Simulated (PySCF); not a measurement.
Gas-phase reaction: 3 GeHCl3 ⇌ 2 GeCl4 + GeH3Cl

Energies from PySCF (xtb for GFN2), thermal terms from the rigid-rotor harmonic-oscillator model, ideal gas at 1 bar. † marks an energy on the PBE0/def2-TZVP geometry and frequencies; other levels use their own. MP2 freezes the core. 6-31G* has spherical d functions here. All species are closed-shell singlets. Ge: all electrons, no relativistic terms. MP2 isn't extrapolated to the basis-set limit; its ΔH°(298 K) is 9.9 kJ in def2-SVP and 13.5 kJ in def2-TZVPP. The harmonic model lacks anharmonicity and excited electronic states, which grow with temperature; levels with a mode under 35 cm⁻¹ are left out.

| level | ΔE electronic, kJ | ΔH°(298 K), kJ | ΔS°(298 K), J/K | ΔG°(1600 K), kJ |
|---|---|---|---|---|
| BLYP/def2-TZVP† | 25 | 24 | -27 | 65 |
| GFN2-xTB | 30 | 35 | -21 | 71 |
| HF/6-31G* | 30 | 28 | -28 | 70 |
| HF/def2-TZVP† | 27 | 26 | -27 | 68 |
| MP2/def2-SVP† | 11 | 10 | -27 | 52 |
| PBE/def2-SVP | 19 | 19 | -26 | 59 |
| PBE/def2-TZVP† | 22 | 21 | -27 | 63 |
| ωB97X-V/def2-TZVP† | 19 | 18 | -27 | 60 |
ΔH° is lowest at MP2/def2-SVP† and highest at GFN2-xTB. No reference value is set beside these.
